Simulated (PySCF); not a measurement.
Gas-phase reaction: GaCl₂NH₂ + GaNH₂ + N₂ = 2 GaCl + 4 NH

Method: PySCF energies plus ideal-gas RRHO corrections (1 bar). † marks an energy on the PBE0/def2-TZVP geometry and frequencies; other levels use their own. CCSD(T) freezes the core. 6-31G* has spherical d functions here. Open shells (unrestricted): NH (multiplicity 3); the rest are closed-shell singlets. Ga: all electrons, no relativistic terms. GaCl₂NH₂, GaNH₂: computed as isolated molecules; such fragments, hydroxides, amides, oligomers or adducts are transient or little studied in the gas. CCSD(T) isn't extrapolated to the basis-set limit.

ωB97M-V/def2-TZVP† gives ΔH°(298 K) = 1526 kJ.

### Question
What do LDA/def2-TZVP†, CCSD(T)/def2-TZVPP†, HF/6-31G* give?

### Answer
LDA/def2-TZVP†: 1833 kJ; CCSD(T)/def2-TZVPP†: 1502 kJ; HF/6-31G*: 821 kJ. For scale, ΔH°(298 K) is 1526 kJ at this level, 1543 kJ at ωB97X-V/def2-TZVP†, and runs from 821 to 2084 kJ over the 20 levels computed.
